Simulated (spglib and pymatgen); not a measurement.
**Sc2FeB2RuRh4: one structure**

Space group P4/mbm (No. 127); a = b = 9.369 Å, c = 3.033 Å, α = β = γ = 90.00°

```csv
atom,site,symmetry,x,y,z
Sc,4g,m.2m,0.1741,0.3259,0.0000
Fe,2a,4/m..,0.0000,0.0000,0.0000
B,4g,m.2m,0.3772,0.1228,0.0000
Ru,2c,m.mm,0.0000,0.5000,0.5000
Rh,8j,m..,0.2148,0.0715,0.5000
```

Task: List the strongest reflections for Cu Kα1 radiation (λ = 1.54056 Å).

Result: Simulated powder pattern, Cu Kα1, λ = 1.54056 Å (kinematic, ideal powder, no thermal factors, no anomalous dispersion; the 30 strongest lines at most, above 1 %, up to 2θ = 90°):

```csv
2θ (°),d (Å),I/Imax (%),hkl
18.93,4.685,5.4,(200)
21.19,4.190,16,(210)
29.43,3.033,46,(001)
30.14,2.963,14,(310)
34.49,2.599,36,(320)
36.54,2.457,48,(211)
38.40,2.342,14,(400)
39.63,2.272,75,(410)
40.28,2.237,30,(221)
40.83,2.208,11,(330)
42.62,2.119,100,(311)
43.14,2.095,45,(420)
45.95,1.973,46,(321)
49.10,1.854,9.9,(401)
50.12,1.819,24,(411)
51.12,1.785,4.7,(331)
53.09,1.724,12,(421)
61.06,1.516,19,(002)
62.66,1.481,9.8,(620)
66.94,1.397,9.6,(630)
67.40,1.388,9.1,(601)
70.72,1.331,11,(621)
71.09,1.325,15,(710)+(550)
71.53,1.318,16,(541)
72.05,1.310,7.9,(322)
74.77,1.269,13,(631)
75.28,1.261,20,(412)
77.67,1.228,15,(422)
78.75,1.214,32,(711)+(551)
85.37,1.136,7.5,(820)
```

Coordinates from mp-1219428 of the Materials Project (computed, not measured). Worked out with spglib and pymatgen to 0.01 Å.
